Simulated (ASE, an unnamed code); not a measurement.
One thermal frame of Li2O (antifluorite type), a model cell with F and charge-balancing vacancies on random sites, cell Li60O28F4, with the crystal as the starting point [in the CHGNet run: it stayed crystalline; mean temperature 703 K (target 700 K); density 1.81 g/cm³, volume +10 % from the start crystal's; mean pressure 1.1 GPa against a target of 0], 700 K, computed in the unnamed code (plane waves, PAW) at several levels on the same positions and k-sampling (Γ only); no spin polarisation or spin-orbit coupling.

Warnings of the HSE06 run: stress exchange threshold loose, stress scf threshold loose. 

The frame comes from MD with CHGNet (ASE). The base level is PBE (cutoff 420 eV), whose static pressure on this k-sampling is -0.4 GPa. On the run's last frame a denser k-mesh moved the forces by 0.003 eV/Å rms, the static pressure by -0.02 GPa and the free energy by -1 meV/atom, which is about how far such values are converged. That check is the base level's; hybrids converge more slowly with the size of the cell. Differences between levels on one k-sampling err less than the absolute values. Cutoffs of the other levels: 500 eV for r2SCAN, the files' default (420 eV for most) otherwise. Volume per atom 9.39 Å³.

| level | static pressure less the base's (GPa) | rms force change from the base (eV/Å) | gap at the supercell's Γ (eV) | cost |
|---|---|---|---|---|
| PBE | 0 | 0 | 2.94 | (base) |
| r2SCAN | (withheld) | (withheld) | (withheld) | very roughly 80 core-seconds |
| HSE06 | (withheld) | 0.04 | (withheld) | roughly 5 core-minutes |

Q: Complete the blanks.

A: 
- r2SCAN, static pressure less the base's (GPa): -2.3
- r2SCAN, rms force change from the base (eV/Å): 0.03
- r2SCAN, gap at the supercell's Γ (eV): 3.41
- HSE06, static pressure less the base's (GPa): -2.5
- HSE06, gap at the supercell's Γ (eV): 4.35

The unnamed code is a quantum-chemistry and plane-wave program.
